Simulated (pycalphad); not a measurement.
Freezing of Sn-Al alloys with rising Al

All values are pycalphad results on the COST 507 light-alloy database (1999) (1 atm), not direct measurements. The data set is of 1999 and partly superseded. Amounts are mole fractions of atoms.

Scheil-Gulliver runs (no diffusion in the solid, steps of 4 K) beside full equilibrium.

| alloy | liquidus (K) | Scheil, half solid (K) | Scheil, 80 % solid (K) | Scheil, invariant end (K) | liquid left at that end | equilibrium solidus (K) |
|---|---|---|---|---|---|---|
| Sn-11Al (at.%) | 666 | at the invariant end | at the invariant end | 502 | 0.91 | 502 |
| Sn-22Al (at.%) | 749 | at the invariant end | at the invariant end | 502 | 0.80 | 502 |
| Sn-33Al (at.%) | 799 | at the invariant end | at the invariant end | 502 | 0.68 | 502 |
| Sn-44Al (at.%) | ___ | at the invariant end | at the invariant end | 502 | ___ | 502 |

Problem. Fill in the missing entries.

Solution. 
- Sn-44Al (at.%), liquidus (K): 832
- Sn-44Al (at.%), liquid left at that end: 0.57
